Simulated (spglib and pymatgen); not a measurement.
An unreduced description of a crystal follows.

```yaml
crystal:
  lattice:
    - [-4.56822, -0.65724, 3.18194]
    - [-7.87648, -7.16149, 2.02697]
    - [9.28248, 2.69136, -0.93173]
  atoms:
    - { symbol: Au, position: [0.30588, 0.49276, 0.92494] }
    - { symbol: Au, position: [0.81149, 0.99276, 0.59347] }
    - { symbol: Au, position: [0.30588, 0.99276, 0.08787] }
    - { symbol: Au, position: [0.80028, 0.99276, 0.08787] }
    - { symbol: Au, position: [0.80028, 0.49276, 0.41933] }
    - { symbol: Au, position: [0.81149, 0.49276, 0.92494] }
    - { symbol: Li, position: [0.30588, 0.49276, 0.42307] }
    - { symbol: Li, position: [0.30588, 0.99276, 0.58974] }
```

Q: Reduce this cell to its standard setting and name the space group.

A: Hexagonal, point group 6/mmm, Pearson symbol hP8; the primitive cell holds 8 atoms. Sites, in one of the equivalent choices of origin:

Space group P6₃/mmc (No. 194); a = 5.606 Å, b = 5.606 Å, c = 4.812 Å, α = 90.00°, β = 90.00°, γ = 120.00°

```csv
atom,site,symmetry,x,y,z
Li,2d,-6m2,0.6667,0.3333,0.2500
Au,6h,mm2,0.1685,0.3371,0.2500
```

Coordinates from mp-1185333 of the Materials Project (computed, not measured). Worked out with spglib and pymatgen to 0.01 Å.
